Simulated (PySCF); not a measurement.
Gas-phase reaction: 3 AlH2Cl + N2 → 3 AlCl + 2 NH3

Method: PySCF energies plus ideal-gas RRHO corrections (1 bar). † marks an energy on the PBE0/def2-TZVP geometry and frequencies; other levels use their own. MP2 freezes the core. 6-31G* has spherical d functions here. All species are closed-shell singlets. B3LYP is the form with VWN-RPA correlation. AlH2Cl: computed as isolated molecules; such fragments, hydroxides, amides, oligomers or adducts are transient or little studied in the gas. MP2 isn't extrapolated to the basis-set limit.

HF/6-31G* gives ΔH°(298 K) = 197 kJ.

Problem. What do HF/def2-TZVP†, MP2/def2-SVP†, B3LYP/def2-TZVP† give?

Solution. HF/def2-TZVP†: 180 kJ; MP2/def2-SVP†: 202 kJ; B3LYP/def2-TZVP†: 96 kJ. For scale, ΔH°(298 K) is 197 kJ at this level, 94 kJ at ωB97M-V/def2-TZVP†, and runs from 39 to 473 kJ over the 20 levels computed († marks an energy on the PBE0/def2-TZVP geometry).
